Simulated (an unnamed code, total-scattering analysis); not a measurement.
# amorphous In2O3: neutron weights and totals by hand

A simulated model of amorphous In2O3 at 300 K, fixed volume (mean pressure -0.8 GPa), from ab initio molecular dynamics with the unnamed code (PBE, plane waves, PAW set soft_1, Langevin thermostat, no spin, fixed volume). The average runs over 1.70 ps of 65 atoms, so shells between rare elements are rough. Mean temperature 338 K, largest m.s.d. 0.15 Å², energy drift -11 meV an atom (last third less first, no steady trend), Langevin friction 2 ps⁻¹; the first quarter of the run is discarded. Preparation: atoms packed at random with minimum distances, then 1.8 ps at 2600 K, 1.8 ps at 1610 K and 1.8 ps at 860 K with a cheaper basis and a friction of 10 ps⁻¹ (mean temperature of the first stage 2653 K), too short to forget the start in full. So short a stretch relaxes bonds and nearest shells but still remembers its start. It is rigid on the time of the run. A cell quenched within picoseconds keeps more over- and under-coordinated atoms than a real glass or film, so this is a model of such a quench. Atom fractions In 0.4000, O 0.6000; masses In 114.818, O 15.999 u; density 6.3000 g/cm³; coherent lengths In 4.065, O 5.8037 fm. Faber–Ziman partials at a few Q:

| Q (Å⁻¹) | S In–In | S O–O | S In–O |
| --- | --- | --- | --- |
| 2.60 | 0.366 | 1.762 | 0.552 |
| 3.60 | 1.265 | 0.535 | 1.880 |
| 3.80 | 1.559 | 0.708 | 1.675 |

The pair function g(InO), r in Å, every 0.06 Å up to its first minimum: 1.95 0.10, 2.01 1.42, 2.07 4.76, 2.13 7.31, 2.19 7.27, 2.25 5.37, 2.31 3.28, 2.37 2.11, 2.43 1.32, 2.49 0.87, 2.55 0.65, 2.61 0.47, 2.67 0.39, 2.73 0.26, 2.79 0.22, 2.85 0.20, 2.91 0.20, 2.97 0.17, 3.03 0.17.

**Tasks.** (a) The number density. (b) The neutron weights. (c) The neutron S(Q) at the listed Q. (d) The Bhatia–Thornton terms S_NN and S_CC there. (e) The number of O around In.

(a) The mean mass is 0.4000×114.818 + 0.6000×15.999 = 55.527 u, so ρ₀ = 6.3000/(55.527 × 1.66054) = 0.06833 Å⁻³.

(b) ⟨b⟩ = 0.4000×4.065 + 0.6000×5.8037 = 5.108 fm. The weight of a pair is ci cj bi bj (2 − δij)/⟨b⟩²: In–In 0.101, O–O 0.465, In–O 0.434; they sum to 1.000.

(c) S = 1 + Σ w (Sij − 1). At 2.60 Å⁻¹: 1 − 0.064 + 0.354 − 0.194 = 1.096; O–O pushes up most; In–O pulls down most. At 3.60 Å⁻¹: 1 + 0.027 − 0.216 + 0.382 = 1.193; In–O pushes up most; O–O pulls down most. At 3.80 Å⁻¹: 1 + 0.057 − 0.136 + 0.293 = 1.214; In–O pushes up most; O–O pulls down most.

(d) S_NN = c₁²S₁₁ + c₂²S₂₂ + 2c₁c₂S₁₂ and S_CC = c₁c₂[1 + c₁c₂(S₁₁ + S₂₂ − 2S₁₂)], with 1 = In: 2.60 Å⁻¹: S_NN = 0.96, S_CC/(c₁c₂) = 1.25; 3.60 Å⁻¹: S_NN = 1.30, S_CC/(c₁c₂) = 0.53; 3.80 Å⁻¹: S_NN = 1.31, S_CC/(c₁c₂) = 0.74. A random mixture has S_CC/(c₁c₂) = 1; a value well above it means concentration waves of period 2π/Q: alternation near the main peak or below it, clustering toward Q = 0.

(e) n = 4πρ₀ c(O) Σ r² g Δr. The sum Σ r² g over the listed points is 184.4 Å², so n = 4π × 0.06833 × 0.6000 × 184.4 × 0.06 = 5.70; counting pairs in the frames up to 3.06 Å gives 5.71. By balance, each O has n c(In)/c(O) = 3.80 In.

Wall times in the study that this comes from, which may hold more runs than are used here (unnamed code, PBE, In2O3, 65 atoms, k-mesh 1×1×1), all on 1 × NVIDIA GB200 (shared by up to 3 runs) with 16 threads of Arm Neoverse V2, shared host:

| run | cutoff | wall time |
| --- | --- | --- |
| dynamics of 893 steps | 300 eV | 4.5 min |
| dynamics of 890 steps | 300 eV | 3.7 min |
| dynamics of 900 steps | 300 eV | 3.3 min |
| dynamics of 1500 steps | 420 eV | 6.5 min |
